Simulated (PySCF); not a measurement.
Gas-phase reaction: WF₆ + O → WOF₄ + F₂

Method: PySCF energies (xtb for GFN2) plus ideal-gas RRHO corrections (1 bar). † marks an energy on the PBE0/def2-TZVP geometry and frequencies; other levels use their own. CCSD(T) freezes the core. Open shells (unrestricted): O (multiplicity 3, electronic degeneracy 9); the rest are closed-shell singlets. GFN2 has no spin-polarisation term. Spin-orbit splitting is ignored; it lowers the true energy and changes the entropy of O. B3LYP is the form with VWN-RPA correlation. W: scalar-relativistic def2 core potential, no spin-orbit coupling. CCSD(T) isn't extrapolated to the basis-set limit. The harmonic model lacks anharmonicity and excited electronic states, which grow with temperature; levels with a mode under 35 cm⁻¹ are left out. Soft modes under 120 cm⁻¹ make the harmonic entropy rough for WOF₄. Warning, large T1 diagnostic: WF₆, WOF₄ (CCSD(T)/def2-SVP†).

ΔH° and ΔS° at 298 K: B3LYP/def2-TZVP† 103 kJ, 29 J/K; CCSD(T)/def2-SVP† 116 kJ, 29 J/K; GFN2-xTB 18 kJ, 18 J/K; HF/def2-TZVP† 357 kJ, 29 J/K.

Task: With the heat capacities included, give log10 K (1 bar) at 500, 1400, 1600, 2000, 2500 K from B3LYP/def2-TZVP†, CCSD(T)/def2-SVP†, GFN2-xTB, HF/def2-TZVP†.

Result: 
| T (K) | B3LYP/def2-TZVP† | CCSD(T)/def2-SVP† | GFN2-xTB | HF/def2-TZVP† |
|---|---|---|---|---|
| 500 | -9.4 | -10.7 | -1.1 | -35.8 |
| 1400 | -2.8 | -3.3 | -0.2 | -12.3 |
| 1600 | -2.4 | -2.8 | -0.2 | -10.7 |
| 2000 | -1.8 | -2.1 | -0.2 | -8.4 |
| 2500 | -1.4 | -1.6 | -0.2 | -6.7 |
